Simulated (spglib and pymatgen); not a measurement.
**V$_{3}$Se$_{4}$ structure problem**

```
CELL_PARAMETERS angstrom
      6.70991    -1.71211     0.00000
      6.70991     1.71211     0.00000
     -2.68611     0.00000     5.55018
ATOMIC_POSITIONS crystal
  V  0.25517 0.25517 0.32321
  V  0.74483 0.74483 0.67679
  V  0.00000 0.00000 0.00000
  Se 0.64179 0.64179 0.98320
  Se 0.35821 0.35821 0.01680
  Se 0.10923 0.10923 0.45498
  Se 0.89077 0.89077 0.54502
```

Task: Compute the reciprocal basis b1, b2, b3 (a_i·b_j = 2π δ_ij).

Result: rows in 1/Å:
```
 0.4682  -1.8349   0.2266
 0.4682   1.8349   0.2266
 0.0000   0.0000   1.1321
```

Zone volume 1.945 Å⁻³.

Task: Reduce the Γ-centred 8×8×4 Monkhorst–Pack mesh by symmetry and time reversal: how many points are left?

Result: 78 of 256.

The structure is the DFT-relaxed one (GGA, GGA+U or r2SCAN) of Materials Project entry mp-22700. (spglib and pymatgen; tolerance 0.01 Å.)
